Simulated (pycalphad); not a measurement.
An equivalent pycalphad script:

```python
from pycalphad import Database, equilibrium, calculate, variables as v
import numpy as np
db = Database('COST507.tdb')
comps = ['AL', 'ZN', 'SN', 'VA']
phases = ['BCT_A5', 'FCC_A1', 'HCP_ZN', 'LIQUID']
eq = equilibrium(db, comps, phases, {v.X('ZN'): 0.0197, v.X('SN'): 0.0218, v.T: np.arange(1100, 349, -20), v.P: 101325, v.N: 1}, output=['HM', 'SM'])
```

Computed with pycalphad from the COST 507 light-alloy database (1999), at 1 atm. The data set is of 1999 and partly superseded. Phase fractions are per mole of atoms.

Results at three of the temperatures:

```
T = 680.00 K, P = 101325 Pa, N = 1 mol of atoms
G = -24779 J/mol, H = 10777 J/mol, S = 52.29 J/(mol K)  (SER reference)
chemical potentials (J/mol): Al -23965, Zn -43913, Sn -43314
phase             fraction      x(Al)      x(Zn)      x(Sn)
FCC_A1              0.9739     0.9809     0.0186    0.00052
LIQUID              0.0261     0.1230     0.0620     0.8150
```

```
T = 620.00 K, P = 101325 Pa, N = 1 mol of atoms
G = -21723 J/mol, H = 9011 J/mol, S = 49.57 J/(mol K)  (SER reference)
chemical potentials (J/mol): Al -21025, Zn -37989, Sn -37730
phase             fraction      x(Al)      x(Zn)      x(Sn)
FCC_A1              0.9753     0.9810     0.0187   0.000261
LIQUID              0.0247     0.0695     0.0590     0.8715
```

```
T = 560.00 K, P = 101325 Pa, N = 1 mol of atoms
G = -18835 J/mol, H = 7303 J/mol, S = 46.67 J/(mol K)  (SER reference)
chemical potentials (J/mol): Al -18250, Zn -32241, Sn -32429
phase             fraction      x(Al)      x(Zn)      x(Sn)
FCC_A1              0.9761     0.9811     0.0188   0.000111
LIQUID              0.0239     0.0370     0.0553     0.9076
```

Changes of the phase set, refined by bisection:

```json
[
 {"T (K)": "913.2", "phases above": "liquid", "phases below": "fcc + liquid"},
 {"T (K)": "489.6", "phases above": "fcc + liquid", "phases below": "bct (Sn) + fcc + liquid"},
 {"T (K)": "488.9", "phases above": "bct (Sn) + fcc + liquid", "phases below": "bct (Sn) + fcc"},
 {"T (K)": "380.4", "phases above": "bct (Sn) + fcc", "phases below": "bct (Sn) + fcc + hcp (Zn)"}
]
```

FCC_A1 is fcc.
